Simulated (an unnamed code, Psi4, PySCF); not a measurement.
Species: BeF, charge 1, multiplicity 1. SMILES: [Be+][F]
Geometry from a B3LYP-D3(BJ)/def2-TZVP (unnamed code) optimisation:
```xyz
2

Be     0.0000     0.0000    -0.9158
F      0.0000     0.0000     0.4070
```
Charge +1, spin multiplicity 1.

Wanted: vertical triplet-singlet gap, E(triplet) - E(singlet), in eV. Conventions: each state is the SCF solution reached for its charge and spin; UHF or UKS for open shells; frozen cores in correlated levels; spin-orbit terms left out; 6-311+G** with 5d; non-relativistic; six Cartesian d functions in 6-31G* and its kin unless marked 5d. First-principles rows: single points at B3LYP-D3(BJ) geometries (unnamed code). The spin state of an ion or metal species was assumed, not searched. Levels can end on unlike triplets.

```
level               program  vertical triplet-singlet gap, E(triplet) - E(singlet) (eV)
------------------  -------  ----------------------------------------------------------
HF/6-31G*           unnamed                                                        5.12
HF/6-311+G**        unnamed                                                        5.10
PBE/6-31G*          unnamed                                                        7.00
PBE/6-311+G**       unnamed                                                        7.12
B3LYP/STO-3G        unnamed                                                        5.45
B3LYP/3-21G         unnamed                                                        6.66
B3LYP/6-31G*        unnamed                                                        6.82
B3LYP/6-311+G**     unnamed                                                        6.94
M06-2X/6-31G* (5d)    PySCF                                                        6.92
wB97X-D/6-31G*         Psi4                                                        7.08
MP2/6-31G*          unnamed                                                        7.02
MP2/6-311+G**       unnamed                                                        7.02
PBE/def2-TZVPD      unnamed                                                        7.02
B3LYP/def2-TZVPD    unnamed                                                        6.84
wB97M-V/def2-TZVPD  unnamed                                                        7.01
```

No value to compare with is used here. The 12 habitual levels span 5.10 (HF/6-311+G**) to 7.12 eV (PBE/6-311+G**); wB97M-V/def2-TZVPD gives 7.01.

The levels are drawn from those run, B3LYP/6-31G* more often than the rest, none by its result; runs whose electronic state is in doubt are left out.
